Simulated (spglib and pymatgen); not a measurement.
## Ti5MnSb2 in I4/mcm

Space group I4/mcm (No. 140); a = 10.474 Å, b = 10.474 Å, c = 5.170 Å, α = 90.00°, β = 90.00°, γ = 90.00°

```json
[
 {"atom": "Ti", "site": "16k", "symmetry": "m..", "x": "0.2062", "y": "0.0723", "z": "0.0000"},
 {"atom": "Ti", "site": "4b", "symmetry": "-42m", "x": "0.0000", "y": "0.5000", "z": "0.2500"},
 {"atom": "Mn", "site": "4a", "symmetry": "422", "x": "0.0000", "y": "0.0000", "z": "0.2500"},
 {"atom": "Sb", "site": "8h", "symmetry": "m.2m", "x": "0.1632", "y": "0.3368", "z": "0.0000"}
]
```

Q: Expand the sites to the full conventional cell.

A: 32 atoms, in fractional coordinates:

```csv
atom,x,y,z
Ti,0.0723,0.2062,0.5000
Ti,0.0723,0.7938,0.0000
Ti,0.2062,0.0723,0.0000
Ti,0.2062,0.9277,0.5000
Ti,0.2938,0.4277,0.5000
Ti,0.2938,0.5723,0.0000
Ti,0.4277,0.2938,0.0000
Ti,0.4277,0.7062,0.5000
Ti,0.5723,0.2938,0.5000
Ti,0.5723,0.7062,0.0000
Ti,0.7062,0.4277,0.0000
Ti,0.7062,0.5723,0.5000
Ti,0.7938,0.0723,0.5000
Ti,0.7938,0.9277,0.0000
Ti,0.9277,0.2062,0.0000
Ti,0.9277,0.7938,0.5000
Ti,0.0000,0.5000,0.2500
Ti,0.0000,0.5000,0.7500
Ti,0.5000,0.0000,0.2500
Ti,0.5000,0.0000,0.7500
Mn,0.0000,0.0000,0.2500
Mn,0.0000,0.0000,0.7500
Mn,0.5000,0.5000,0.2500
Mn,0.5000,0.5000,0.7500
Sb,0.1632,0.3368,0.0000
Sb,0.1632,0.6632,0.5000
Sb,0.3368,0.1632,0.5000
Sb,0.3368,0.8368,0.0000
Sb,0.6632,0.1632,0.0000
Sb,0.6632,0.8368,0.5000
Sb,0.8368,0.3368,0.5000
Sb,0.8368,0.6632,0.0000
```

The structure is the DFT-relaxed one (GGA, GGA+U or r2SCAN) of Materials Project entry mp-1208261. By spglib and pymatgen, symprec 0.01 Å.
